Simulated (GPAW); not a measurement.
GPAW run on LiH (I4mm, 2 atoms in the cell): relaxation of the atoms.

Method: PBE, GPAW PAW datasets PBE (gpaw-data 1.0.1) (plane waves; GPAW 25.7.0).

The change in words: one atom moved by 0.15 angstrom; optimizer: default → BFGS; fmax: default → 0.02 eV/Å. Reference geometry:
```
CELL_PARAMETERS angstrom
      0.00000     2.05020     2.05020
      2.05020     0.00000     2.05020
      2.05020     2.05020     0.00000
ATOMIC_POSITIONS crystal
  Li 0.00000 0.00000 0.00000
  H  0.50000 0.50000 0.50000
```

Reference input (self-consistent single point, DFT PBE, plane waves, GPAW PAW datasets PBE (gpaw-data 1.0.1)): mode = pw; ecut = 800 eV; xc = PBE; kpts = 10 10 10; mesh shift (steps) = 0 0 0; occupations.name = fermi-dirac; occupations.width = 0.05 eV; nbands = -8; convergence.density = 1e-05 e/electron; convergence.bands = -6; symmetry.symmorphic = false; symmetry.tolerance = 0.0005. This run's input differs from it in these lines:

```diff
@@ -1,2 +1,3 @@
 from ase import Atoms
+from ase.optimize import BFGS
 from ase.units import GPa
@@ -8,3 +9,3 @@
                     [2.050200, 2.050200, 0.000000]],
-              scaled_positions=[[0.000000, 0.000000, 0.000000],
+              scaled_positions=[[0.036582, 0.036582, -0.036582],
                                 [0.500000, 0.500000, 0.500000]],
@@ -24,2 +25,8 @@
 
+opt = BFGS(atoms, logfile='-')
+converged = opt.run(fmax=0.02, steps=40)
+print('Relaxation converged:', converged)
+print('Cell:', atoms.cell.cellpar().round(4))
+print(atoms.get_scaled_positions().round(5))
+
 energy = atoms.get_potential_energy()
```

Log, with long lists cut:

```
     iter     time        total  log10-change:
                         energy   eigst   dens
iter:   1 --:--:--    -6.282628   +1.41
iter:   2 --:--:--    -6.257346   -0.82  -0.56
iter:   3 --:--:--    -6.089349   -2.05  -0.58
iter:   4 --:--:--    -6.089375   -4.36  -1.57
iter:   5 --:--:--    -6.090162c  -2.78  -1.59
iter:   6 --:--:--    -6.090141c  -5.07  -2.98
iter:   7 --:--:--    -6.090130c  -5.84  -3.16
iter:   8 --:--:--    -6.090127c  -5.57  -3.67
iter:   9 --:--:--    -6.090127c  -6.33  -4.05
iter:  10 --:--:--    -6.090127c  -8.64c -4.37
iter:  11 --:--:--    -6.090127c  -9.82c -5.32c
Converged after 11 iterations.

Dipole moment: (-0.000000, -0.000000, -0.468825) |e|*Ang

Energy contributions relative to reference atoms: (reference = -215.277982)

Kinetic:         +5.220506
Potential:       -5.564040
External:        +0.000000
XC:              -5.736897
Entropy (-ST):   -0.000000
Local:           -0.009696
SIC:             +0.000000
--------------------------
Free energy:     -6.090127
Extrapolated:    -6.090127

Showing only first 2 kpts
 Kpt  Band  Eigenvalues  Occupancy
  0     0     -5.65292    2.00000
  0     1     14.38180    0.00000
  0     2     16.89170    0.00000

  1     0     -5.41840    2.00000
  1     1     13.22049    0.00000
  1     2     15.32136    0.00000

Fermi level: 0.45714

Gap: 3.023 eV
Transition (v -> c):
  (s=0, k=71, n=0, [0.50, 0.00, 0.50]) -> (s=0, k=71, n=1, [0.50, 0.00, 0.50])
   [... lines left out ...]
Atomic positions and initial magnetic moments
Free energy:     -6.090875
Fermi level: 0.45714
Gap: 3.022 eV
Atomic positions and initial magnetic moments
Free energy:     -6.100950
Fermi level: 0.45714
Gap: 3.013 eV
Atomic positions and initial magnetic moments
Free energy:     -6.101417
   [... lines left out ...]

BFGS:    3 --:--:--       -6.101417        0.005200
Relaxation converged: True
Cell: [ 2.8994  2.8994  2.8994 60.     60.     60.    ]
[[0.01899 0.01899 0.98101]
 [0.51761 0.51761 0.48239]]
Energy (eV): -6.101417
Stress tensor:
     0.011492     0.000000     0.000000
     0.000000     0.011492     0.000000
     0.000000     0.000000     0.011477
Stress (GPa, Voigt): [1.8412 1.8412 1.8388 0.     0.     0.    ]
```

The run converged. GPAW prints stress with tension positive. 

Summary of the result:
```
Item                                                         Result
-------------------------------------------------------  ----------
Free energy E − TS (from the program's reference atoms)  -6.1014 eV
Top of the valence band (on the code's own zero)           -0.45 eV
Gap on the k-point mesh                                     3.01 eV
Pressure                                                  -1.84 GPa
Largest force (vector length)                            0.005 eV/Å
Relaxation steps                                                  3
```

The starting cell has typed, rounded lattice constants, without a prior relaxation at this level. Its lattice was rescaled by up to half a per cent. For this run, on top of that: one atom moved by 0.15 angstrom. The relaxation keeps the symmetry of its start, so its end need not be a minimum.

Cost on one core of a shared machine: roughly 40 s.
